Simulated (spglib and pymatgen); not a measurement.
# Tb₃B₇Mo structure problem

Space group Cmcm (No. 63); a = 3.4861 Å, b = 16.0553 Å, c = 9.4954 Å, α = β = γ = 90.00°

```csv
atom,site,symmetry,x,y,z
Tb,4c,m2m,0.0000,0.2569,0.2500
Tb,8f,m..,0.0000,0.6063,0.0606
B,8f,m..,0.0000,0.0202,0.5927
B,8f,m..,0.0000,0.2272,0.5331
B,8f,m..,0.0000,0.1345,0.6475
B,4c,m2m,0.0000,0.0424,0.2500
Mo,4c,m2m,0.0000,0.4461,0.2500
```

Task: Which lines does a powder of this crystal give with Fe Kα radiation (λ = 1.93735 Å)?

Result: Simulated powder pattern, Fe Kα, λ = 1.93735 Å (kinematic, ideal powder, no thermal factors, no anomalous dispersion; the 30 strongest lines at most, above 1 %, up to 2θ = 90°):

```csv
2θ (°),d (Å),I/Imax (%),hkl
27.42,4.087,20,(022)
33.04,3.407,92,(110)
35.17,3.207,18,(111)
36.85,3.065,96,(042)
38.41,2.945,76,(023)
40.60,2.792,38,(131)
42.45,2.676,40,(060)
44.18,2.576,19,(061)
45.83,2.488,13,(132)
45.88,2.485,15,(043)
48.17,2.374,13,(004)
48.43,2.362,33,(150)
49.38,2.319,100,(113)
50.00,2.292,53,(151)
53.65,2.147,20,(133)
54.53,2.115,34,(152)
61.56,1.893,16,(153)
63.22,1.848,8.8,(025)
67.52,1.743,26,(200)
72.45,1.639,30,(173)
74.95,1.592,22,(135)
75.48,1.583,11,(006)
77.43,1.549,13,(065)
79.12,1.521,19,(0 10 2)
79.48,1.515,24,(242)
80.06,1.506,10,(192)
80.45,1.500,20,(223)
81.77,1.480,15,(155)
83.09,1.461,13,(260)
84.89,1.435,9.6,(116)
```

The structure is the DFT-relaxed one (GGA, GGA+U or r2SCAN) of Materials Project entry mp-1208474. By spglib and pymatgen, symprec 0.01 Å.
